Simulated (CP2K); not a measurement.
CP2K 2026.2, DFT, PBE, Gaussian and plane waves, DZVP-MOLOPT bases, GTH-PBE potentials: a series of growing systems, each on 16 ranks. The k mesh and basis are held over the series and aren't claimed converged, least of all for the small cells.

* **task**: scf
* **basis**: Si=DZVP-MOLOPT-SR-GTH-q4
* **GLOBAL/RUN_TYPE**: ENERGY_FORCE
* **GLOBAL/PRINT_LEVEL**: LOW
* **QS/METHOD**: GPW
* **QS/EPS_DEFAULT**: 1e-12
* **MGRID/CUTOFF**: 280 Ry
* **MGRID/REL_CUTOFF**: 50 Ry
* **SCF/SCF_GUESS**: ATOMIC
* **SCF/EPS_SCF**: 1e-06
* **SCF/MAX_SCF**: 25
* **SCF/OT/MINIMIZER**: DIIS
* **SCF/OT/PRECONDITIONER**: FULL_SINGLE_INVERSE
* **SCF/OUTER_SCF/MAX_SCF**: 12
* **SCF/OUTER_SCF/EPS_SCF**: 1e-06
* **GLOBAL/PREFERRED_DIAG_LIBRARY**: ELPA (default)
* **SCF/OT/ALGORITHM**: STRICT (default)
* **SCF/OT/N_HISTORY_VEC**: 7 (default)
* **MGRID/NGRIDS**: 4 (default)

Machine: one whole node, AMD EPYC (Zen 5), 96 cores on 1 socket, no SMT, 12 L3 cache groups.

Times are wall-clock medians of two to five runs, from launch to exit, with nothing else on the machine. Unless noted, each process is bound to its own block of adjacent cores. The times hold for this build (conda-forge: MPICH, OpenMP, OpenBLAS, FFTW, ScaLAPACK, ELPA, COSMA, DBCSR on BLAS). Scratch files lie in a memory file system.

Measured:

```csv
system,basis functions,SCF steps (line-search steps included),wall time,peak memory
"diamond-structure Si, atoms displaced (Si16), 16 atoms",208,58,3.9 s,3.1 GiB
"diamond-structure Si, atoms displaced (Si32), 32 atoms",416,56,6.8 s,3.4 GiB
"diamond-structure Si, atoms displaced (Si64), 64 atoms",832,53,13 s,3.9 GiB
"diamond-structure Si, atoms displaced (Si96), 96 atoms",1248,54,20 s,4.3 GiB
```

Still to run:

```json
[
 {"system": "diamond-structure Si, atoms displaced (Si144), 144 atoms", "basis functions": "1872"},
 {"system": "diamond-structure Si, atoms displaced (Si216), 216 atoms", "basis functions": "2808"}
]
```

Problem. Extrapolate to the larger systems: what do they cost?

Solution. The two largest measured give a power of ln(20/13) / ln(96/64) = 1.06 in the count of atoms; the table sets what it predicts beside the runs.

| system | time by that power | SCF steps (line-search steps included) | wall time | peak memory |
|---|---|---|---|---|
| diamond-structure Si, atoms displaced (Si144), 144 atoms | 31 s | 55 | 31 s | 5.1 GiB |
| diamond-structure Si, atoms displaced (Si216), 216 atoms | 47 s | 50 | 47 s | 6.6 GiB |

From the smallest system to the largest the time grows as the power 1.0 of the count of atoms; from step to step the powers are 0.8, 0.9, 1.1, 1.1, 1.0.
